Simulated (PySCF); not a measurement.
Gas-phase reaction: 2 WF₅OH + O₃ = 2 WO₂F₂ + 6 F + H₂O

Method: PySCF energies (xtb for GFN2) plus ideal-gas RRHO corrections (1 bar). † marks an energy on the PBE0/def2-TZVP geometry and frequencies; other levels use their own. MP2 and CCSD(T) freeze the core. Open shells (unrestricted): F (multiplicity 2); the rest are closed-shell singlets. GFN2 has no spin-polarisation term. Spin-orbit splitting is ignored; it lowers the true energy and changes the entropy of F. W: scalar-relativistic def2 core potential, no spin-orbit coupling. WF₅OH, WO₂F₂: computed as isolated molecules; such fragments, hydroxides, amides, oligomers or adducts are transient or little studied in the gas. MP2 isn't extrapolated to the basis-set limit. CCSD(T) isn't extrapolated to the basis-set limit. Strong static correlation: O₃. Warning, large T1 diagnostic: O₃, WF₅OH, WO₂F₂ (CCSD(T)/def2-SVP†). Warning, point group unlike the PBE0 one: WF₅OH, WO₂F₂ (GFN2-xTB).

| level | ΔH°(298 K), kJ |
|---|---|
| BLYP/def2-TZVP† | … |
| CCSD(T)/def2-SVP† | … |
| GFN2-xTB | … |
| MP2/def2-SVP† | 1388 |
| PBE/def2-SVP | … |
| PBE0/def2-QZVP† | 1497 |
| PBE0/def2-TZVP | 1494 |
| r2SCAN/def2-TZVP† | 1618 |

What belongs in the gaps?


- BLYP/def2-TZVP†, ΔH°(298 K), kJ: 1605
- CCSD(T)/def2-SVP†, ΔH°(298 K), kJ: 1358
- GFN2-xTB, ΔH°(298 K), kJ: 2677
- PBE/def2-SVP, ΔH°(298 K), kJ: 1846
